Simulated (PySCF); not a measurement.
The same groups moved round the core (quinoline fluoro+boryl). Isolated molecules, 0 K electronic values unless said otherwise. One relaxed conformer stands for each flexible species; it need not be the lowest. Strings in code marks are SMILES.

The numbers are results of PBE-D3(BJ)/def2-TZVP // B3LYP-D3(BJ)/def2-SVP in PySCF, not measurements. All candidates: neutral, multiplicity 1. Excitations are Tamm–Dancoff values on a coarser integration grid. The basis has no diffuse functions, so Rydberg states are missing or too high.

HOMO–LUMO gap: 2.55 eV
brightest of the four lowest singlets (TDA): 3.44 eV
T1 excitation (TDA): 2.32 eV

### Question
Name which member has these values.
(A) `Bc1ccc(F)c2ncccc12`
(B) `Bc1cc(F)cc2ncccc12`
(C) `Bc1cc2cccnc2cc1F`
(D) `Bc1c(F)cnc2ccccc12`

### Answer
D, `Bc1c(F)cnc2ccccc12`. The others give `Bc1ccc(F)c2ncccc12`: 2.91 eV, 3.91 eV, 2.64 eV; `Bc1cc2cccnc2cc1F`: 2.80 eV, 4.12 eV, 2.58 eV; `Bc1cc(F)cc2ncccc12`: 2.69 eV, 3.55 eV, 2.58 eV
